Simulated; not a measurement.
# Na2Pt (built on the sites of a database entry of Cs2Pt): phonons and vibrational spectra, part 2 of 2

Wanted: vibrations and spectra of Na2Pt (built on the sites of a database entry of Cs2Pt); the cell is already relaxed. After the zone centre comes a 3×3×2 q mesh on a 9×9×6 k mesh.

DFT PBEsol, scalar-relativistic, plane waves, PAW.

So far. Step 2 (Modes at Γ): Before it was imposed, the acoustic sum rule was missed by 2.2e-5 eV/Å². Small misses are needed for a sound result but don't prove that mesh and cutoff are converged. The lowest optical mode is imaginary, 37.0i cm⁻¹, so the energy falls along it.

The structure was built from a prototype and need not be the compound's stable phase.

## 3. Response at finite wavevector

Stability and thermal properties need the whole zone. Linear response on a 3×3×2 q mesh gives force constants as far as a supercell of that size would.

The input, input.yaml:

```yaml
crystal:
  lattice:
    - [4.8696185017, 0.0, 0.0]
    - [-2.4348092508, 4.2172133292, 0.0]
    - [0.0, 0.0, 5.9942405112]
  atoms:
    - { symbol: Na, position: [0.6666666667, 0.3333333333, 0.25] }
    - { symbol: Na, position: [0.3333333333, 0.6666666667, 0.75] }
    - { symbol: Na, position: [0.0, 0.0, 0.0] }
    - { symbol: Na, position: [0.0, 0.0, 0.5] }
    - { symbol: Pt, position: [0.6666666667, 0.3333333333, 0.75] }
    - { symbol: Pt, position: [0.3333333333, 0.6666666667, 0.25] }
kpoints:
  mp_grid: { grid: [9, 9, 6] }
hamiltonian:
  xc: pbesol
scf:
  occupations: { method: methfessel_paxton, width: 0.2 }
output:
  eigenvalues: true
phonons:
  method: dfpt
  qmesh: [3, 3, 2]
  temperatures: { t_max: 1000, t_step: 50 }
  qpath:
    path:
      - [[0.0, 0.0, 0.0], [0.5, 0.0, 0.0], [0.33333333, 0.33333333, 0.0], [0.0, 0.0, 0.0], [0.0, 0.0, 0.5], [0.5, 0.0, 0.5], [0.33333333, 0.33333333, 0.5], [0.0, 0.0, 0.5]]
      - [[0.5, 0.0, 0.5], [0.5, 0.0, 0.0]]
      - [[0.33333333, 0.33333333, 0.5], [0.33333333, 0.33333333, 0.0]]
    npoints: 10
```

Command:

```bash
$ dft run input.yaml --threads 8 --pin off --max-ram 14336MiB --backend cpu --events-out ev --progress --plain --runs-dir out
```

Numbers of over 12 decimals in the logs are rounded to 6 here.

Output:

```text
Warning: phonons: the dynamical matrix that this run interpolates holds no multipole term above the dipole-dipole one, and a site of this crystal is no centre of inversion, so its interpolated transverse optical and acoustic branches and sound speeds can stay off near Gamma, and the density of states and the thermodynamics with them. What a run solves at a wave vector of phonons.qpoints, Gamma apart, where the deck admits one, is free of this, and under fd what a larger phonons.supercell samples
[...]
Crystal: 6 atoms, lattice volume = 123.099 Å³
Basis set: ecut = 420 eV, 2415 PW (Γ), exchange–correlation on 72×72×96 points (8 copies of the dense FFT grid, shifted against one another)
Bands: 44, of which v1, the nominal top of the filled ones, is band 36 counted from 1 (35 counted from 0)
Symmetry: 24 space group operations
k-points: 48 of 486
[...]
SCF iter   1: F=—  HF=-30670.277345 eV  |F-HF|=—  |Δ(HF+E_count)|=         —  Δρ=4.72e-3  dr2=2.84e-2  ethr=1.77e-3  ⟨swp⟩=6.0  Hψ=6857  notcnv=0
[...]
SCF iter  13: F=-30670.271897 eV  HF=-30670.271897 eV  |F-HF|=3.64e-12  |Δ(HF+E_count)|=  7.28e-12  S|Δr|=    0.00e0  Δρ=2.31e-8  dr2=6.15e-13  ethr=1.00e-12  ⟨swp⟩=9.5  Hψ=9574  notcnv=0
SCF 1 converged in 13 iterations: F = -30670.271897 eV  dr2 = 6.15e-13
[...]
iter 1 solved again at ethr=7.53e-8 eV; its pass at ethr=3.10e-3 eV (dr2=5.42e-5 eV) is discarded
SCF iter   1: F=—  HF=-30670.271898 eV  |F-HF|=—  |Δ(HF+E_count)|=         —  Δρ=5.48e-7  dr2=1.35e-10  ethr=7.53e-8  ⟨swp⟩=3.0  Hψ=11968  notcnv=0
eigensolver tolerance schedule: the retry pair's looser diagonalisation over-reported the residual by 401865.61 of it (diagonalisation noise at an unbounded share of the residual, at the tolerance the schedule requests for it); recorded, not acted on — ethr = c·dr2/N_el stays at c = 1.0e-1
[...]
SCF iter   2: F=—  HF=-30670.271897 eV  |F-HF|=—  |Δ(HF+E_count)|=   6.69e-7  S|Δr|=    0.00e0  Δρ=3.85e-7  dr2=6.38e-11  ethr=1.00e-12  ⟨swp⟩=3.0  Hψ=4709  notcnv=0
[...]
SCF iter   4: F=-30670.271897 eV  HF=-30670.271897 eV  |F-HF|=0.00e0  |Δ(HF+E_count)|=  2.18e-11  S|Δr|=    0.00e0  Δρ=8.33e-8  dr2=3.13e-12  ethr=1.00e-12  ⟨swp⟩=4.4  Hψ=5190  notcnv=0
SCF 2 converged in 4 iterations: F = -30670.271897 eV  dr2 = 3.13e-12
phonons: the bands overlap, so this run is a metal and interpolates without the dipole-dipole term. If the crystal is really an insulator or semiconductor, its LO-TO splitting is missing
NSCF: frozen V_eff on 48 k-points
[...]
DFPT response loops at q = (0, 0, 0) (fractional): preconditioner auto → Kerker (q_TF=auto, 2.495 Å⁻¹) (partly filled bands, converged f_vac=0.000); β = 1.00, the filter's whole step (`scf.mixing.beta` (0.50) is not read by the response loops under this deck's `scf.mixing.preconditioner`; to damp them name `kerker` or `kerker_dos`, under which they read `scf.mixing.beta`, and type it under 1.00, their step now; both keys bind the ground state too); Broyden in place of MSR1
[...]
SCF converged after 13 iterations
[...]
Free energy (F): -30670.271897 eV
[...]
Internal energy: -30670.279719 eV  (E = F + TS)
E sigma→0 (E₀):  -30670.273853 eV
Entropy (-TS):   0.007822 eV (1.304 meV/atom)
Fermi energy:    7.217789 eV
[...]
--- Band table (eV; the first three rows and the last of 48) ---
  k-point 0: bands = [... 32 lower, 6.2707, 6.5875, 6.5875, 7.3084, 7.9159, 11.4010, 11.4010, 12.6474, ... 4 higher]
  k-point 1: bands = [... 32 lower, 6.2565, 6.5701, 6.5935, 6.5935, 9.0280, 11.4893, 11.4893, 12.5874, ... 4 higher]
  k-point 2: bands = [... 32 lower, 6.3120, 6.3120, 6.5688, 6.5688, 10.5872, 11.7369, 11.7369, 12.3940, ... 4 higher]
  k-point 47: bands = [... 32 lower, 6.2570, 6.2570, 6.9545, 6.9545, 8.1053, 8.1053, 8.8835, 8.8835, ... 4 higher]
--- Phonons (Γ-DFPT): 6 representative perturbations + reference (Σ response iterations 20) ---
  ASR residual: 3.009e-5 → 0.000e0 eV/Å²; symmetrization residual: 6.278e-6 eV/Å²
  ASR residual per site (eV/Å²): 3.01e-5 3.01e-5 1.70e-5 1.70e-5 1.74e-5 1.74e-5
[...]
--- Phonons (arbitrary-q DFPT): 6 irreducible q on the 3×3×2 mesh ---
  q = [0.0000, 0.0000, 0.0000] (star 1, of the zone-centre solve; hermiticity 3.47e-6, symmetrization 3.50e-10): -36.96 0.00 0.00 0.00 40.10 40.10 106.53 122.47 122.47 129.03 129.03 155.39 157.37 211.54 211.54 225.05 225.05 230.19
  q = [0.0000, 0.0000, -0.5000] (star 1, 6 solved perturbations in 498 linear systems a pass and spin channel, the states on 140 of 486 k-point pairs; hermiticity 2.33e-6, symmetrization 5.60e-9): 26.90 26.90 26.90 26.90 45.90 45.90 126.97 126.97 126.97 126.97 150.21 150.21 184.09 184.09 219.77 219.77 219.77 219.77
[...]
sum rule: each row above includes the acoustic sum rule's correction from the zone centre's row sums; it moved no ω² by more than (0.60 cm⁻¹)²
  mesh force constants: q→R imaginary residual 0.00e0; ASR residual 3.009e-5 → 0.000e0 eV/Å²; symmetrization residual 4.885e-15 eV/Å²
  interpolated dispersion: 93 rows × 18 modes
  density of states and harmonic sums: on the 15×15×12 q-mesh, interpolated from the force constants of a 3×3×2 supercell (no non-analytic term)
  largest difference from the sums on the solved wave vectors: F 1.22e-1 eV, S 1.54e-4 and C_V 3.21e-5 eV/K
  zero-point energy: 0.139710 eV/cell   skipped modes (ω ≤ 0): 85, of them read as no rigid motion or as one in doubt: 82 (4.130e-1 modes/cell left out, lowest -36.96 cm⁻¹)   left out of the sums: 2.30e-2 of the cell's modes: C_V's classical limit lies that fraction below 3 k_B per atom; for a crystal, a wire or a layer, F and S can be off by more, and a phonons.interpolated_qmesh denser along its periods is the remedy for the sampling
```

It took 9.3 min on 8 threads of Arm Neoverse V2, shared host; peak memory 3.3 GiB.

This step gave:

```yaml
sum_rule_residual_before_enforcement: 3.01e-5 eV/Å²
lowest_frequency_on_the_path: -36.96 cm⁻¹
highest_frequency_on_the_path_or_at_a_solved_wavevector: 249.5 cm⁻¹
lowest_mode_on_the_q_mesh_acoustic_modes_at_gamma_apart: -36.96 cm⁻¹
```

Frequencies (cm⁻¹) solved at each irreducible wavevector; negative means imaginary. Frequencies by wavevector, by row:

| q in reciprocal lattice units | star | mode 1 | mode 2 | mode 3 | mode 4 | mode 16 | mode 17 | mode 18 |
| --- | --- | --- | --- | --- | --- | --- | --- | --- |
| 0 0 0 | 1 | -37 | 0 | 0 | 0 | 225.1 | 225.1 | 230.2 |
| 0 0 -0.5 | 1 | 26.9 | 26.9 | 26.9 | 26.9 | 219.8 | 219.8 | 219.8 |
| 0 0.3333 0 | 6 | -33.1 | 18.6 | 33.1 | 43.4 | 212.6 | 222.4 | 246.9 |
| 0 0.3333 -0.5 | 6 | 39.9 | 39.9 | 43.6 | 43.6 | 217.1 | 225 | 225 |
| 0.3333 0.3333 0 | 2 | -16.2 | -16.2 | 48.2 | 50.5 | 221.6 | 221.6 | 238.6 |
| 0.3333 0.3333 -0.5 | 2 | 41.5 | 41.5 | 50.4 | 50.4 | 216.2 | 230 | 230 |

Interpolated from a 3×3×2 q mesh. Phonon branches along the path, in cm⁻¹:

```csv
point,branch 1,branch 2,branch 3,branch 4,branch 15,branch 16,branch 17,branch 18
Γ,-37,0,0,0,212,225,225,230
halfway,-34,16,26,42,211,217,224,244
M,-32,21,41,45,208,209,221,250
halfway,-28,15,46,46,208,215,222,245
K,-16,-16,48,50,208,222,222,239
halfway,-33,16,33,41,213,217,221,244
Γ,-37,0,0,0,212,225,225,230
halfway,14,15,15,36,214,218,224,224
A,27,27,27,27,220,220,220,220
halfway,36,36,44,44,218,218,224,224
L,42,42,44,44,216,216,226,226
halfway,42,42,47,47,216,216,228,228
H,42,42,50,50,216,216,230,230
halfway,38,38,44,44,218,218,224,224
A,27,27,27,27,220,220,220,220
jump to L,42,42,44,44,216,216,226,226
halfway,20,33,42,44,211,214,220,242
M,-32,21,41,45,208,209,221,250
jump to H,42,42,50,50,216,216,230,230
halfway,26,26,49,50,209,226,226,231
K,-16,-16,48,50,208,222,222,239
```

Tetrahedra on a 15×15×12 mesh, mean over bins of 5 cm-1. Interpolated from a 3×3×2 q mesh. Table of phonon density of states by wavenumber; read off at these points:

```csv
wavenumber (cm⁻¹),phonon density of states (1/cm⁻¹/cell)
-38,0.00175
-28,0.0216
-18,0.00871
-8,0.00516
2,0.00571
12,0.0149
22,0.0510
32,0.0881
42,0.256
52,0.0309
62,0.0581
68,0.170
72,0.0366
82,0
92,0.0520
102,0.0486
108,0.0824
118,0.169
122,0.222
128,0.0681
138,0.0713
148,0.0164
158,0.0916
162,0.133
168,0.0822
178,0.0341
188,0.0563
198,0.0126
208,0.0362
218,0.186
222,0.225
228,0.0622
238,0.0425
248,0.0164
```

The partial phonon density of states has structure finer than the step of the table below, so its rows give means over 10 cm⁻¹, whole bins alone (the curve runs from -47 to 267 cm⁻¹). Peaks (cm⁻¹: height): Na 122.8: 0.203, 162.2: 0.118, 221.4: 0.214; Pt 41.9: 0.217, 67.5: 0.143.

Phonopy on the run's constants, 13x13x9 mesh, Gaussian sigma 2.2 cm-1. Interpolated from a 3×3×2 q mesh. The partial phonon density of states by wavenumber; means over each step; values in 1/cm⁻¹/cell:

```
wavenumber (cm⁻¹)       Na       Pt
              -40   2.8e-4  0.00224
              -30  0.00253   0.0192
              -20  0.00100  0.00743
              -10   3.6e-4  0.00429
                0   3.7e-4  0.00378
               10  0.00208   0.0170
               20  0.00497   0.0359
               30  0.00739   0.0701
               40   0.0119    0.167
               50  0.00586   0.0848
               60  0.00195   0.0511
               70  0.00141   0.0953
               80   2.8e-4  0.00180
               90   0.0281  0.00196
              100   0.0539  0.00250
              110   0.0900  0.00419
              120    0.168  0.00817
              130   0.0671  0.00325
              140   0.0431  0.00104
              150   0.0215   5.3e-4
              160   0.0983  0.00295
              170    0.102  0.00266
              180   0.0466  0.00121
              190   0.0378  0.00103
              200   0.0116   3.7e-4
              210   0.0917  0.00355
              220    0.185  0.00560
              230   0.0627   7.5e-4
              240   0.0418   2.8e-4
              250   0.0109   5.4e-5
              260   7.0e-6        0
```

Symmetry leaves 6 wavevectors to solve. The lowest mode among them, the acoustic zeros apart, lies at Γ and is imaginary, 37.0i cm⁻¹, so the energy falls along it.

## 4. What came out

| Property | Result |
| --- | --- |
| space group (within 0.01 Å) | P6_3/mmc |
| volume per atom | 20.5 Å³ |
| electronic character | no gap on this mesh |
| highest optical mode at the zone centre (no LO-TO term) | 230 cm⁻¹ |
| lowest optical zone-centre mode | -37.0 cm⁻¹ |
| lowest mode on the q mesh (acoustic modes at Γ apart) | -37.0 cm⁻¹ |
| highest frequency on the path or at a solved wavevector | 250 cm⁻¹ |
| imaginary modes on the 3×3×2 q mesh | yes |

Modes are clearly imaginary (beyond 10i cm⁻¹) at 3 of the 6 irreducible wavevectors, most at Γ (37.0i cm⁻¹), so this structure is not a minimum of the energy. The optical modes at Γ span -37 to 230 cm⁻¹ (negative means imaginary). The highest mode in this list at Γ, 230.2 cm⁻¹, is mostly motion of Na (100 % of the kinetic energy). With no gap, or one that is small against the smearing, the frequencies hang on the k mesh and the smearing, most of all near Kohn anomalies. Spin-orbit coupling is left out, which can matter for the heavy elements here. The starting cell was built on a prototype and not taken from a measurement, so the phase need not exist. These are harmonic frequencies at zero temperature: anharmonic shifts, linewidths and thermal expansion are left out.

[Logs are printed without paths, hosts, clocks, repeated set-up lines and the standing remarks that a program may print on its own settings, such as how far it seeks lower states.]

[Hosts, paths, dates, database ids (printed as entryN), source tags and the programs' standing remarks are cut or masked in the printed files.]
